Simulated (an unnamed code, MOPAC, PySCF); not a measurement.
Complex: CH5NSe (SMILES C[Se]N) (first 8 atoms) with CH4 (SMILES C); geometry from B3LYP-D3(BJ)/def2-TZVP.
(charge 0, multiplicity 1):
```xyz
13

C     -1.515    -0.576    -0.869
Se    -1.016    -0.373     1.025
N      0.717    -1.039     1.047
H     -1.487    -1.624    -1.156
H     -2.534    -0.201    -0.962
H     -0.853     0.015    -1.499
H      0.741    -2.011     0.764
H      1.327    -0.496     0.448
C      0.056    -0.039     4.592
H     -0.202     0.995     4.363
H      0.609    -0.076     5.530
H     -0.857    -0.625     4.686
H      0.664    -0.445     3.785
```

Counterpoise-corrected where a basis set is named; no monomer relaxation. Rows marked so take none.

Frozen-core correlation. Filled d and f shells under p-block atoms count as core. Rows in 6-31G* carry no dispersion term and start afresh at each structure (6-31G* with six Cartesian d functions); the Pople sets are all-electron and without relativity. MP2/6-31G* freezes PySCF's default core, which leaves 3d correlated. The state that PM3 reach isn't checked.

The values were computed with the unnamed code (Gaussian orbitals); MOPAC for PM3 (differences of heats of formation); PySCF for 6-31G* rows, the dispersion terms.

| level | interaction energy (kcal/mol) |
|---|---|
| PM3 | -0.67 |
| PBE/def2-TZVPPD | -0.28 |
| PBE-D4/def2-TZVPPD | -1.32 |
| r2SCAN-D3(BJ)/def2-TZVPPD | -1.00 |
| PBE0-D4/def2-TZVPPD | -1.20 |
| wB97M-V/def2-TZVPPD | -1.01 |
| B2PLYP/def2-TZVPPD | -0.15 |
| MP2/6-31G* (no counterpoise) | -1.15 |
| SCS-MP2/aug-cc-pVDZ | (withheld) |

Problem. Complete the blanks.

Solution. 
- SCS-MP2/aug-cc-pVDZ, interaction energy (kcal/mol): -0.46

The unnamed code is a quantum-chemistry and plane-wave program.
